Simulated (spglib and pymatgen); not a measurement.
A powder of SmZnIn is hexagonal.

Simulated powder pattern, Cu Kα, λ = 1.54184 Å (kinematic, ideal powder, no thermal factors, no anomalous dispersion; the 18 strongest lines at most, above 1 %, up to 2θ = 90°):

| 2θ (°) | I/Imax (%) |
|---|---|
| 22.03 | 6.5 |
| 23.54 | 1.0 |
| 25.02 | 5.1 |
| 32.46 | 100 |
| 38.66 | 60 |
| 42.29 | 1.2 |
| 44.94 | 1.1 |
| 48.16 | 10 |
| 51.35 | 27 |
| 53.56 | 1.3 |
| 63.39 | 27 |
| 66.08 | 25 |
| 69.96 | 10.0 |
| 79.75 | 7.3 |
| 82.90 | 6.3 |
| 89.44 | 11 |

### Question
Index the lines and give the lattice centring and cell parameters.

### Answer
Centring P, a = b = 4.658 Å, c = 7.558 Å, α = β = 90.00°, γ = 120.00°. Lines: 22.03° (1 0 -1 0), 23.54° (0002), 25.02° (1 0 -1 1), 32.46° (1 0 -1 2), 38.66° (1 1 -2 0), 42.29° (1 0 -1 3), 44.94° (2 0 -2 0), 48.16° (0004), 51.35° (2 0 -2 2), 53.56° (1 0 -1 4), 63.39° (1 1 -2 4), 66.08° (2 1 -3 2), 69.96° (3 0 -3 0), 79.75° (1 0 -1 6), 82.90° (2 2 -4 0), 89.44° (3 0 -3 4). The structure behind the pattern has space group P6₃/mmc (No. 194); the lines alone need not fix it.

The structure is the DFT-relaxed one (GGA, GGA+U or r2SCAN) of Materials Project entry mp-981699. By spglib and pymatgen, symprec 0.01 Å.
